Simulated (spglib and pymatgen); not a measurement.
A powder of Sr$_{2}$Mg is tetragonal.

Simulated powder pattern, Fe Kα, λ = 1.93735 Å (kinematic, ideal powder, no thermal factors, no anomalous dispersion; the 18 strongest lines at most, above 1 %, up to 2θ = 90°):

| 2θ (°) | I/Imax (%) |
|---|---|
| 27.56 | 40 |
| 31.01 | 19 |
| 35.41 | 100 |
| 37.73 | 51 |
| 47.28 | 5.8 |
| 47.77 | 6.4 |
| 49.61 | 22 |
| 54.43 | 18 |
| 62.01 | 11 |
| 62.08 | 8.9 |
| 62.76 | 14 |
| 63.97 | 10 |
| 66.62 | 34 |
| 74.92 | 6.2 |
| 77.34 | 6.7 |
| 80.59 | 6.1 |
| 87.74 | 12 |
| 89.42 | 4.9 |

Q: Index the lines and give the lattice centring and cell parameters.

A: Centring I, a = 4.236 Å, b = 4.236 Å, c = 14.495 Å, α = 90.00°, β = 90.00°, γ = 90.00°. Lines: 27.56° (101), 31.01° (004), 35.41° (103), 37.73° (110), 47.28° (006), 47.77° (105), 49.61° (114), 54.43° (200), 62.01° (116), 62.08° (211), 62.76° (107), 63.97° (204), 66.62° (213), 74.92° (206), 77.34° (118), 80.59° (220), 87.74° (217), 89.42° (208). The structure behind the pattern has space group I4/mmm (No. 139); the lines alone need not fix it.

Coordinates from mp-1187100 of the Materials Project (computed, not measured). Worked out with spglib and pymatgen to 0.01 Å.
